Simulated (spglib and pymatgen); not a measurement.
```cif
data_Ce4Cs8F24Na4
_chemical_formula_sum 'Cs8 Na4 Ce4 F24'
_space_group_name_H-M_alt 'Fm-3m'
_space_group_IT_number 225
_space_group_name_Hall '-F 4 2 3'
_cell_length_a 9.38246
_cell_length_b 9.38246
_cell_length_c 9.38246
_cell_angle_alpha 90.000
_cell_angle_beta 90.000
_cell_angle_gamma 90.000
loop_
_atom_site_label
_atom_site_type_symbol
_atom_site_symmetry_multiplicity
_atom_site_Wyckoff_symbol
_atom_site_fract_x
_atom_site_fract_y
_atom_site_fract_z
_atom_site_occupancy
Cs1 Cs 8 c 0.25000 0.25000 0.25000 1
Na1 Na 4 b 0.50000 0.50000 0.50000 1
Ce1 Ce 4 a 0.00000 0.00000 0.00000 1
F1 F 24 e 0.00000 0.00000 0.24574 1
```

**Question.** With the formal charges Cs +1, Na +1, Ce +3, F -1, give the electrostatic site potentials and the Ewald energy per formula unit.

**Answer.** Ewald energy -82.33 eV per Cs2NaCeF6 (-7944 kJ/mol). Potentials: Cs (8c) -8.27 V, Na (4b) -13.16 V, Ce (4a) -24.86 V, F (24e) 10.07 V (zero of potential: the cell average). This is the point-charge term alone, without repulsion, polarisation or covalency.

Structure: Materials Project mp-1110982, relaxed with DFT. Analysis: spglib and pymatgen, 0.01 Å.
